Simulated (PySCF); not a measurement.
Gas-phase reaction: MoF₆ + 3 O + H₂O = MoO₂(OH)₂ + 3 F₂

Energies from PySCF, thermal terms from the rigid-rotor harmonic-oscillator model, ideal gas at 1 bar. † marks an energy on the PBE0/def2-TZVP geometry and frequencies. MP2 freezes the core. Open shells (unrestricted): O (multiplicity 3, electronic degeneracy 9); the rest are closed-shell singlets. Spin-orbit splitting is ignored; it lowers the true energy and changes the entropy of O. B3LYP is the form with VWN-RPA correlation. Mo: scalar-relativistic def2 core potential, no spin-orbit coupling. No R ln 2 is added for the mirror-image form of MoO₂(OH)₂. MP2 isn't extrapolated to the basis-set limit; its ΔH°(298 K) is 193.7 kJ in def2-SVP and 134.7 kJ in def2-TZVPP. The harmonic model lacks anharmonicity and excited electronic states, which grow with temperature; levels with a mode under 35 cm⁻¹ are left out. Soft modes under 120 cm⁻¹ make the harmonic entropy rough for MoF₆.

| level | ΔE electronic, kJ | ΔH°(298 K), kJ | ΔS°(298 K), J/K | ΔG°(2000 K), kJ |
|---|---|---|---|---|
| B3LYP/def2-TZVP† | 226 | 231 | -88 | 442 |
| HF/def2-TZVP† | 950 | 955 | -88 | 1165 |
| MP2/def2-TZVPP† | 129 | 135 | -88 | 345 |
| PBE/def2-TZVP† | 83 | 89 | -88 | 299 |
| ωB97X-V/def2-TZVP† | 218 | 223 | -88 | 434 |
ΔH° is lowest at PBE/def2-TZVP† and highest at HF/def2-TZVP†. No reference value is set beside these.
